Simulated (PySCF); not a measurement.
Gas-phase reaction: 2 H2S + 2 F ⇌ H2S2 + 2 HF

Method: PySCF energies plus ideal-gas RRHO corrections (1 bar). † marks an energy on the PBE0/def2-TZVP geometry and frequencies; other levels use their own. CCSD(T) freezes the core. 6-31G* has spherical d functions here. Open shells (unrestricted): F (multiplicity 2); the rest are closed-shell singlets. Spin-orbit splitting is ignored; it lowers the true energy and changes the entropy of F. B3LYP is the form with VWN-RPA correlation. CCSD(T) isn't extrapolated to the basis-set limit.

r2SCAN/def2-TZVP† gives ΔH°(298 K) = -619 kJ.

Q: What do CCSD(T)/def2-SVP†, HF/def2-TZVP†, B3LYP/6-31G* give?

A: CCSD(T)/def2-SVP†: -535 kJ; HF/def2-TZVP†: -349 kJ; B3LYP/6-31G*: -534 kJ. For scale, ΔH°(298 K) is -619 kJ at this level, -622 kJ at ωB97M-V/def2-TZVP†, and runs from -793 to -285 kJ over the 20 levels computed.
